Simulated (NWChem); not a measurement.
```json
[
 {"": "A", "SMILES": "O[SiH](O)F", "formula": "SiH3O2F", "geometry optimised at": "PBE-D3(BJ)/def2-SVP"},
 {"": "B", "SMILES": "[TeH]N", "formula": "NH3Te", "geometry optimised at": "PBE0/def2-SVP"},
 {"": "C", "SMILES": "[SH][Cd][Cl]", "formula": "CdHSCl", "geometry optimised at": "PBE0/def2-SVP"},
 {"": "D", "SMILES": "O=CB(O)CF", "formula": "C2H4BFO2", "geometry optimised at": "PBE0/def2-SVP"}
]
```

Q: Rank by vertical ionisation energy (ΔSCF), lowest first, as NWChem gives it at LDA (Slater exchange, VWN5)/def2-SVP; def2 core potentials past Kr. Flexible species stand in one conformer each, which need not be the lowest.

A: B (8.75 eV), D (9.28 eV), C (9.59 eV), A (11.44 eV)
